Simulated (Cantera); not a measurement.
Cantera with NASA thermochemical tables; ideal gases at 1 bar, condensed phases pure. Values are per mole of reaction as written; species without (g) are pure solids or liquids, kept so even where they would boil at 1 bar.

Question: Between 1375 and 1775 K, where is each reaction favourable under standard conditions?
- Li + F(g) → LiF
- H₂(g) + H₂O₂(g) + 4 LiF(g) → 4 HF(g) + 2 Li₂O

Answer: 
- Li + F(g) → LiF: ΔG° is -487 kJ at 1375 K and -435 kJ at 1775 K; it stays negative (K > 1). ΔH° is -661 kJ and ΔS° -127 J/K at 1775 K.
- H₂(g) + H₂O₂(g) + 4 LiF(g) → 4 HF(g) + 2 Li₂O: ΔG° is -285 kJ at 1375 K and -158 kJ at 1775 K; it stays negative (K > 1). ΔH° is -707 kJ and ΔS° -309 J/K at 1775 K.
